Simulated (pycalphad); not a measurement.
An equivalent pycalphad script:

```python
from pycalphad import Database, equilibrium, calculate, variables as v
import numpy as np
db = Database('COST507.tdb')
comps = ['AL', 'ZN', 'SN', 'VA']
phases = ['BCT_A5', 'FCC_A1', 'HCP_ZN', 'LIQUID']
eq = equilibrium(db, comps, phases, {v.X('ZN'): 0.0567, v.X('SN'): 0.07, v.T: np.arange(1100, 349, -25), v.P: 101325, v.N: 1}, output=['HM', 'SM'])
```

All values are pycalphad results on the COST 507 light-alloy database (1999) (1 atm), not direct measurements. These are 1990s assessments: newer ones move some temperatures and phases. Amounts are mole fractions of atoms.

Results at three of the temperatures:

```
T = 875.00 K, P = 101325 Pa, N = 1 mol of atoms
G = -38504 J/mol, H = 26851 J/mol, S = 74.69 J/(mol K)  (SER reference)
chemical potentials (J/mol): Al -34558, Zn -63455, Sn -67523
phase             fraction      x(Al)      x(Zn)      x(Sn)
LIQUID              0.8566     0.8557     0.0628     0.0815
FCC_A1              0.1434     0.9784     0.0204     0.0013
```

```
T = 625.00 K, P = 101325 Pa, N = 1 mol of atoms
G = -23339 J/mol, H = 10173 J/mol, S = 53.62 J/(mol K)  (SER reference)
chemical potentials (J/mol): Al -21388, Zn -34470, Sn -38658
phase             fraction      x(Al)      x(Zn)      x(Sn)
FCC_A1              0.9090     0.9531     0.0466   0.000256
LIQUID              0.0910     0.0752     0.1577     0.7671
```

```
T = 450.00 K, P = 101325 Pa, N = 1 mol of atoms
G = -14772 J/mol, H = 4465 J/mol, S = 42.75 J/(mol K)  (SER reference)
chemical potentials (J/mol): Al -13718, Zn -19613, Sn -23997
phase             fraction      x(Al)      x(Zn)      x(Sn)
FCC_A1              0.9148     0.9542     0.0458   1.17e-05
BCT_A5              0.0707     0.0050     0.0054     0.9895
HCP_ZN              0.0145     0.0046     0.9951   0.000316
```

Changes of the phase set, refined by bisection:

```
T (K)              phases above              phases below
-----  ------------------------  ------------------------
880.4                    LIQUID           FCC_A1 + LIQUID
473.1           FCC_A1 + LIQUID  BCT_A5 + FCC_A1 + LIQUID
470.7  BCT_A5 + FCC_A1 + LIQUID  BCT_A5 + FCC_A1 + HCP_ZN
```

FCC_A1 is fcc; HCP_ZN is hcp (Zn); BCT_A5 is bct (Sn).
